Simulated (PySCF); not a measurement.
Gas-phase reaction: 2 AlH(CH₃)₂ + 2 C = 2 AlCH₃ + C₄H₈ (cis-2-butene)

Method: PySCF energies plus ideal-gas RRHO corrections (1 bar). † marks an energy on the PBE0/def2-TZVP geometry and frequencies; other levels use their own. 6-31G* has spherical d functions here. Open shells (unrestricted): C (multiplicity 3); the rest are closed-shell singlets. Spin-orbit splitting is ignored; it lowers the true energy and changes the entropy of C. B3LYP is the form with VWN-RPA correlation. AlH(CH₃)₂, AlCH₃: computed as isolated molecules; such fragments, hydroxides, amides, oligomers or adducts are transient or little studied in the gas.

```
level               ΔH°(298 K), kJ
------------------  --------------
B3LYP/def2-TZVP†             -1081
HF/6-31G*                        ?
M06-2X/def2-TZVP†                ?
PBE0/def2-QZVP†              -1116
LDA/def2-TZVP†               -1325
ωB97M-V/def2-TZVP†               ?
```

**Question.** Fill in the missing entries.

**Answer.** 
- HF/6-31G*, ΔH°(298 K), kJ: -734
- M06-2X/def2-TZVP†, ΔH°(298 K), kJ: -1099
- ωB97M-V/def2-TZVP†, ΔH°(298 K), kJ: -1088
